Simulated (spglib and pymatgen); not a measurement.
# KNaV₂O₆: one structure

```yaml
crystal:
  lattice:
    - [5.41901, -5.14544, 0.00000]
    - [5.41901, 5.14544, 0.00000]
    - [-1.52055, 0.00000, 5.73482]
  atoms:
    - { symbol: K, position: [0.80196, 0.19804, 0.75000] }
    - { symbol: K, position: [0.19804, 0.80196, 0.25000] }
    - { symbol: Na, position: [0.40543, 0.59457, 0.75000] }
    - { symbol: Na, position: [0.59457, 0.40543, 0.25000] }
    - { symbol: V, position: [0.70106, 0.87066, 0.22239] }
    - { symbol: V, position: [0.29894, 0.12934, 0.77761] }
    - { symbol: V, position: [0.12934, 0.29894, 0.27761] }
    - { symbol: V, position: [0.87066, 0.70106, 0.72239] }
    - { symbol: O, position: [0.08023, 0.61285, 0.78557] }
    - { symbol: O, position: [0.91977, 0.38715, 0.21443] }
    - { symbol: O, position: [0.38715, 0.91977, 0.71443] }
    - { symbol: O, position: [0.61285, 0.08023, 0.28557] }
    - { symbol: O, position: [0.14163, 0.16877, 0.51399] }
    - { symbol: O, position: [0.85837, 0.83123, 0.48601] }
    - { symbol: O, position: [0.83123, 0.85837, 0.98601] }
    - { symbol: O, position: [0.16877, 0.14163, 0.01399] }
    - { symbol: O, position: [0.53774, 0.71292, 0.14941] }
    - { symbol: O, position: [0.46226, 0.28708, 0.85059] }
    - { symbol: O, position: [0.28708, 0.46226, 0.35059] }
    - { symbol: O, position: [0.71292, 0.53774, 0.64941] }
```

Write the same structure as an XYZ file.


```xyz
20
Lattice="5.4190 -5.1454 0.0000 5.4190 5.1454 0.0000 -1.5206 0.0000 5.7348" Properties=species:S:1:pos:R:3 pbc="T T T"
K      4.2786    -3.1074     4.3011
K      5.0389     3.1074     1.4337
Na     4.2786     0.9732     4.3011
Na     5.0389    -0.9732     1.4337
V      8.1790     0.8727     1.2754
V      1.1385    -0.8727     4.4595
V      1.8987     0.8727     1.5920
V      7.4187    -0.8727     4.1428
O      2.5613     2.7406     4.5051
O      6.7562    -2.7406     1.2297
O      5.9959     2.7406     4.0971
O      3.3216    -2.7406     1.6377
O      0.9005     0.1396     2.9476
O      8.4170    -0.1396     2.7872
O      7.6567     0.1396     5.6546
O      1.6608    -0.1396     0.0802
O      6.5502     0.9014     0.8568
O      2.7673    -0.9014     4.8780
O      3.5276     0.9014     2.0106
O      5.7899    -0.9014     3.7243
```

Structure: Materials Project mp-19432, relaxed with DFT. By spglib and pymatgen, symprec 0.01 Å.
